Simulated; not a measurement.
# Quick settings and what they miss: Zr3Si2 (P1, 10 atoms in the cell)

Self-consistent single point.

```
CELL_PARAMETERS angstrom
      7.10277     0.00000     0.00000
      0.00000     7.10277     0.00000
      0.00000     0.00000     3.71374
ATOMIC_POSITIONS crystal
  Zr 0.18213 0.67861 0.47606
  Zr 0.83575 0.33538 0.49989
  Zr 0.32046 0.15532 0.49527
  Zr 0.67173 0.83909 0.48691
  Zr 0.00004 0.00821 0.03794
  Zr 0.50569 0.48603 0.01768
  Si 0.62904 0.13827 0.99822
  Si 0.37262 0.86977 0.99315
  Si 0.86658 0.62985 0.00849
  Si 0.11596 0.35947 0.98640
```

Computed with PBEsol, PAW files made with PBE (plane waves).

Base settings: basis.ecutwfc = 420 eV; kpoints.mp_grid.grid = 3 3 6; hamiltonian.xc = pbesol; hamiltonian.pseudopotentials = {kind: paw} (the program's default PAW files); scf.occupations.method = cold; scf.occupations.width = 0.1 eV.

Tight run (finer mesh or higher cutoff; not a proven limit): basis.ecutwfc: 420 eV → 590 eV; kpoints.mp_grid.grid: 3 3 6 → 5 5 9; scf.convergence.dr2_threshold: default (1e-07 eV) → 1e-09 eV. It gave Fermi level (on the code's own zero) 13.13 eV; pressure -2.08 GPa; largest force (vector length) 1.736 eV/Å.

Quick runs, as changes from the base:
- A: the base itself
- B: basis.ecutwfc: 420 eV → 250 eV; kpoints.mp_grid.grid: 3 3 6 → 1 1 1; scf.occupations.width: 0.1 eV → 0.272 eV; scf.convergence.dr2_threshold: default (1e-07 eV) → 0.0001 eV
- C: basis.ecutwfc: 420 eV → 250 eV; kpoints.mp_grid.grid: 3 3 6 → 3 3 3; scf.occupations.method: cold → fermi_dirac; scf.occupations.width: 0.1 eV → 0.5 eV
- D: kpoints.mp_grid.grid: 3 3 6 → 4 4 4; kpoints.mp_grid.shift: default → 0.5 0.5 0.5; scf.convergence.dr2_threshold: default (1e-07 eV) → 0.0001 eV
- E: basis.ecutwfc: 420 eV → 210 eV; kpoints.mp_grid.grid: 3 3 6 → 2 2 2; kpoints.mp_grid.shift: default → 0.5 0.5 0.5; width narrowed by the program to 0.0312 eV

Energies are extrapolated to zero smearing width, which holds to low order in the width alone.

Dashes: time of B, C, E, under 30 s.

The count of work is k-points × plane waves × bands × iterations; it is no time. Core times come from one kind of shared machine and are given to one figure; runs under 30 s give none.

Pressures in the table are the program's without its Pulay estimate, at a fixed set of plane waves; the tight run's value above holds the estimate.

The starting cell comes from a database of computed structures (which also holds hypothetical and non-ambient phases and stackings), without a prior relaxation at this level. Its atoms were displaced at random from the sites of space group no. 127. In the base run, forces exceed 1 eV/Å.

| run | energy less tight (meV/atom) | pressure less tight (GPa) | largest miss in a force vector (eV/Å) | count of work / tight | core time / tight (rough) |
|---|---|---|---|---|---|
| A | 5.2 | 0.04 | 0.059 | 0.13 | 0.2 |
| B | 359.6 | -7.21 | 2.214 | 0.0017 | – |
| C | 95.8 | -2.55 | 0.232 | 0.029 | – |
| D | 0.5 | 0.08 | 0.064 | 0.10 | 0.2 |
| E | 376.7 | -18.77 | 0.256 | 0.011 | – |

Among the runs at the tight run's level, the energy misses run from 0.5 to 376.7 meV/atom.

Left out of this page: 1 run of the series outside the window shown, repeating another row's setting, or not comparable.

Keys are those of the program.
